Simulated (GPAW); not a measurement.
# FeO (Wuestite): which magnetic order is lowest, part 2 of 2

Does FeO (Wuestite) prefer parallel or opposed moments, or none?

GPAW 26.7.0; PBE with U = 4.5 eV on Fe d; plane waves with GPAW's PAW setups, scalar-relativistic.

So far. Step 2 (Order 1, typed as ferro +): After 11 cycles the largest moment stands at 3.75 μB. Step 3 (Run 2 (antiferro q=(0,0,1/2) +-)): It lies 11.4 meV a seeded atom under the first start, and its largest moment is 3.64 μB against 3.75 μB.

### 4. Run 3 (antiferro q=(0,1/2,1/2) +-)

Reversing part of the moments tests the sign of the couplings between them.

The cell is doubled to 4 atoms to hold this order. Its mesh is chosen so that both cells sample the same points.

order3.py

```python
import json
import numpy as np
from ase import Atoms
from ase.parallel import paropen, parprint
from gpaw import GPAW

atoms = Atoms(['Fe', 'Fe', 'O', 'O'],
    cell=[[0.0, 2.15, 2.15],
         [4.3, 0.0, 4.3],
         [4.3, 2.15, 2.15]],
    scaled_positions=[[0.0, 0.0, 0.0],
         [0.0, 0.5, 0.0],
         [0.5, 0.0, 0.5],
         [0.5, 0.5, 0.5]],
    pbc=True,
    magmoms=[4.0, -4.0, 0.0, 0.0])
atoms.calc = GPAW(mode={'name': 'pw', 'ecut': 700},
    xc='PBE',
    kpts={'size': (10, 5, 10), 'gamma': True},
    occupations={'name': 'fermi-dirac', 'width': 0.05},
    convergence={'density': 1e-05, 'energy': 1e-05},
    maxiter=200,
    setups={'Fe': ':d,4.5'},
    symmetry={'tolerance': 1e-4},
    txt='order3.txt')
e = atoms.get_potential_energy(force_consistent=True)
res = {'free_energy': e, 'energy_sigma0': atoms.get_potential_energy(), 'fermi_energy': atoms.calc.get_fermi_level()}
res['moments'] = atoms.get_magnetic_moments().tolist()
res['total'] = atoms.get_magnetic_moment()
parprint('site moments (muB):', np.round(res['moments'], 3))
parprint(f"total moment: {res['total']:.3f} muB")
parprint(f'free energy: {e:.6f} eV')
atoms.calc.write('order3.gpw')
with paropen('results.json', 'w') as f:
    json.dump(res, f)
```

Run with:

```bash
> OMP_NUM_THREADS=1 mpirun -n 4 gpaw python order3.py > order3.log
```

Log:

```text
UserWarning: The angles between your unit-cell vectors are 30.0, 54.7 and 60.0 degrees.  Results may be wrong!  Please Niggli-reduce your unit-cell so that the angles are closer to 90 degrees:

  from ase.build import niggli_reduce
  niggli_reduce(atoms)

UserWarning: The angles between your unit-cell vectors are 30.0, 54.7 and 60.0 degrees.  Results may be wrong!  Please Niggli-reduce your unit-cell so that the angles are closer to 90 degrees:

  from ase.build import niggli_reduce
  niggli_reduce(atoms)

[...]
|iter:   2|       7s |  -29.115545 | -1.36 | -0.82 |  -0.0000|
|iter:   3|      14s |  -28.063087 | -0.92 | -0.86 |  -0.0000|
|iter:   4|      21s |  -28.168138 | -2.57 | -1.32 |  +0.0000|
|iter:   5|      28s |  -28.225417 | -2.21 | -1.65 |  -0.0000|
|iter:   6|      35s |  -28.352902 | -2.84 | -1.83 |  +0.0000|
[...]
[... 180 iterations left out ...]
[...]
|iter: 197|    1285s |  -28.249661 | -3.63 | -1.85 |  +0.0072|
|iter: 198|    1292s |  -28.242759 | -4.31 | -2.32 |  +0.0054|
|iter: 199|    1298s |  -28.236077 | -4.39 | -2.46 |  +0.0036|
|iter: 200|    1305s |  -28.243714 | -4.34 | -2.47 |  +0.0037|
```

Wall time 22 min (4 MPI ranks of Intel Xeon 6975P-C (Granite Rapids), shared host); peak memory 1.6 GiB.

The program warns that the cell vectors are strongly skewed. A reduced cell would be the safer input.

The run stopped without converging, so none of its numbers is a property of the system.

A smaller mixing step or another start is the usual next try.

### 5. Run 4 (no spin polarisation)

This run holds no moments, which gives a state to set the others against.

nospin.py

```python
import json
import numpy as np
from ase import Atoms
from ase.parallel import paropen, parprint
from gpaw import GPAW

atoms = Atoms(['Fe', 'O'],
    cell=[[0.0, 2.15, 2.15],
         [2.15, 0.0, 2.15],
         [2.15, 2.15, 0.0]],
    scaled_positions=[[0.0, 0.0, 0.0],
         [0.5, 0.5, 0.5]],
    pbc=True)
atoms.calc = GPAW(mode={'name': 'pw', 'ecut': 700},
    xc='PBE',
    kpts={'size': (10, 10, 10), 'gamma': True},
    occupations={'name': 'fermi-dirac', 'width': 0.05},
    convergence={'density': 1e-05, 'energy': 1e-05},
    maxiter=200,
    setups={'Fe': ':d,4.5'},
    symmetry={'tolerance': 1e-4},
    txt='nospin.txt')
e = atoms.get_potential_energy(force_consistent=True)
res = {'free_energy': e, 'energy_sigma0': atoms.get_potential_energy(), 'fermi_energy': atoms.calc.get_fermi_level()}
parprint(f'free energy: {e:.6f} eV')
atoms.calc.write('nospin.gpw')
with paropen('results.json', 'w') as f:
    json.dump(res, f)
```

Run with:

```bash
> OMP_NUM_THREADS=1 mpirun -n 4 gpaw python nospin.py > nospin.log
```

Log:

```text
free energy: -13.140626 eV

--- nospin.txt ---
Input parameters:
  mode=PW(ecut=700),
  convergence={'density': 1e-05, 'energy': 1e-05},
  kpts=MonkhorstPack(size=(10, 10, 10), gamma=True),
  maxiter=200,
  occupations=Occupations(name='fermi-dirac', width=0.05),
  setups={'Fe': ':d,4.5'},
  symmetry=Symmetry(tolerance=0.0001),
  xc=XC(name='PBE')

Diagonalizing LCAO Hamiltonian
Converting LCAO to pw mode

[...]
|          3 |         5.340 |     2.000 |
|          4 |         5.396 |     2.000 |
[...]
|          9 |         9.841 |     0.000 |
|         10 |        26.366 |     0.000 |
|         11 |        26.366 |     0.000 |
|         12 |        26.366 |     0.000 |

Gap: 2.962 eV
Transition (v -> c):
  (s=0, k=46, n=6, [0.50, 0.50, 0.50]) -> (s=0, k=0, n=7, [0.00, 0.00, 0.00])
Direct/indirect transitions are different
Direct gap: 3.518 eV
Transition at: (s=0, k=4, n=6, [0.20, 0.20, 0.00])

[key lines of the parts left out:]
Free energy:     -13.140626
Converged in 10 steps
dipole moment: (-10.256851, -10.256851, -10.256851)  # |e|*Ang
Fermi level: 8.525
```

Elapsed: 4.8 s, on 4 MPI ranks; peak memory 0.67 GiB.

This step gave:

* final state: non-magnetic (no spin polarisation)

It lies 1278 meV a seeded atom over the first start.

### 6. The states side by side

These are free energies at a smearing of 0.05 eV, so its entropy term is in the differences. They are divided by the number of seeded atoms, so that cells of unlike size compare. Wavevectors q in the names are fractions of the reciprocal vectors of the first run's cell.

Orders:

```csv
start,final state,typed order kept,energy over the lowest (meV a seeded atom),largest site moment (μB),net moment (μB a primitive cell),mesh matched,CPU time (s)
ferro +,ferromagnetic,yes,11.39,3.746,4.014,yes,26.04
"antiferro q=(0,0,1/2) +-",antiferromagnetic,yes,0,3.641,0,yes,169.3
no spin polarisation,non-magnetic,-,1290,0,0,yes,18.27
```

### 7. Results

| Quantity | Value |
| --- | --- |
| lowest state found | antiferromagnetic (typed antiferro q=(0,0,1/2) +-) |
| largest site moment | 3.64 μB |
| next state | ferromagnetic, 11.4 meV a seeded atom higher |
| run without spin seeds, over the lowest | 1290 meV a seeded atom |

In words: The lowest state found is antiferromagnetic, reached from the start antiferro q=(0,0,1/2) +-, with moments up to 3.64 μB. The next state costs 11 meV a seeded atom. 1 start gave no converged result and is missing from the ranking; a lower order may hide there. Only 4 starts are shown; other collinear patterns, canted and longer-period orders are not. Under a U a part-filled d shell can order its orbitals; no such lower state was searched for, and the cell's symmetry can forbid it.

[Logs and program files are shortened in this print: banners, set-up blocks, solver, clock and traceback lines can be left out without a mark of their own.]

[Logs are printed without paths, hosts, clocks, repeated set-up lines and the standing remarks that a program may print on its own settings, such as how far it seeks lower states.]

[Hosts, paths, dates, database ids (printed as entryN), source tags and the programs' standing remarks are cut or masked in the printed files.]

[Where a cell is said to come from a database of computed structures, the database is the Materials Project.]
